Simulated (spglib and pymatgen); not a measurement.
Simulated powder pattern, Fe Kα, λ = 1.93735 Å (kinematic, ideal powder, no thermal factors, no anomalous dispersion; the 14 strongest lines at most, above 1 %, up to 2θ = 90°):

```tsv
2θ (°)	I/Imax (%)
28.53	100
32.55	30
36.00	4.3
40.78	55
43.82	98
53.12	44
59.04	16
66.86	27
68.19	8.1
69.06	26
75.51	16
76.35	34
82.60	17
88.35	7.1
```

**Question.** Pick the candidate that matches the pattern.
A. TlS, I4/mcm (No. 140), a = b = 7.8636 Å, c = 6.9123 Å, α = β = γ = 90.00°
B. Sb2S3, Pnma (No. 62), a = 11.8001 Å, b = 3.8447 Å, c = 11.3671 Å, α = β = γ = 90.00°
C. Sb2S3, Pmn2₁ (No. 31), a = 3.8774 Å, b = 12.2011 Å, c = 11.2143 Å, α = β = γ = 90.00°
D. ZnS, P3m1 (No. 156), a = b = 3.8079 Å, c = 56.0408 Å, α = β = 90.00°, γ = 120.00°

**Answer.** A, TlS, I4/mcm (No. 140), a = b = 7.8636 Å, c = 6.9123 Å, α = β = γ = 90.00°

Other candidates: ZnS, DFT-relaxed, Materials Project mp-556448; Sb2S3, DFT-relaxed, Materials Project mp-2809; Sb2S3, DFT-relaxed, Materials Project mp-1189633.

The structure is the DFT-relaxed one (GGA, GGA+U or r2SCAN) of Materials Project entry mp-322. By spglib and pymatgen, symprec 0.01 Å.
